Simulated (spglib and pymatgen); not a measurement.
## Sr₃(Cu₂Sn)₄ structure problem

A powder of Sr₃(Cu₂Sn)₄ is hexagonal.

Simulated powder pattern, Cu Kα, λ = 1.54184 Å (kinematic, ideal powder, no thermal factors, no anomalous dispersion; the 18 strongest lines at most, above 1 %, up to 2θ = 90°):

```json
[
 {"2θ (°)": "10.89", "I/Imax (%)": "36"},
 {"2θ (°)": "24.59", "I/Imax (%)": "20"},
 {"2θ (°)": "31.21", "I/Imax (%)": "20"},
 {"2θ (°)": "31.43", "I/Imax (%)": "69"},
 {"2θ (°)": "34.99", "I/Imax (%)": "27"},
 {"2θ (°)": "35.53", "I/Imax (%)": "35"},
 {"2θ (°)": "36.94", "I/Imax (%)": "21"},
 {"2θ (°)": "38.38", "I/Imax (%)": "100"},
 {"2θ (°)": "40.25", "I/Imax (%)": "12"},
 {"2θ (°)": "40.55", "I/Imax (%)": "31"},
 {"2θ (°)": "41.65", "I/Imax (%)": "16"},
 {"2θ (°)": "44.83", "I/Imax (%)": "28"},
 {"2θ (°)": "45.11", "I/Imax (%)": "22"},
 {"2θ (°)": "46.12", "I/Imax (%)": "12"},
 {"2θ (°)": "47.95", "I/Imax (%)": "14"},
 {"2θ (°)": "60.68", "I/Imax (%)": "26"},
 {"2θ (°)": "65.10", "I/Imax (%)": "14"},
 {"2θ (°)": "69.41", "I/Imax (%)": "11"}
]
```

Q: Assign Miller indices and find the cell.

A: Centring P, a = b = 9.3815 Å, c = 7.9760 Å, α = β = 90.00°, γ = 120.00°. Lines: 10.89° (1 0 -1 0), 24.59° (2 0 -2 1), 31.21° (2 1 -3 1), 31.43° (2 0 -2 2), 34.99° (3 0 -3 1), 35.53° (1 0 -1 3), 36.94° (2 1 -3 2), 38.38° (2 2 -4 0), 40.25° (3 0 -3 2), 40.55° (2 0 -2 3), 41.65° (3 1 -4 1), 44.83° (2 2 -4 2), 45.11° (2 1 -3 3), 46.12° (4 0 -4 1), 47.95° (3 0 -3 3), 60.68° (3 2 -5 3), 65.10° (4 2 -6 2), 69.41° (6 0 -6 0). The structure behind the pattern has space group P6₃mc (No. 186); the lines alone need not fix it.

The structure is the DFT-relaxed one (GGA, GGA+U or r2SCAN) of Materials Project entry mp-1192625. Analysis: spglib and pymatgen, 0.01 Å.
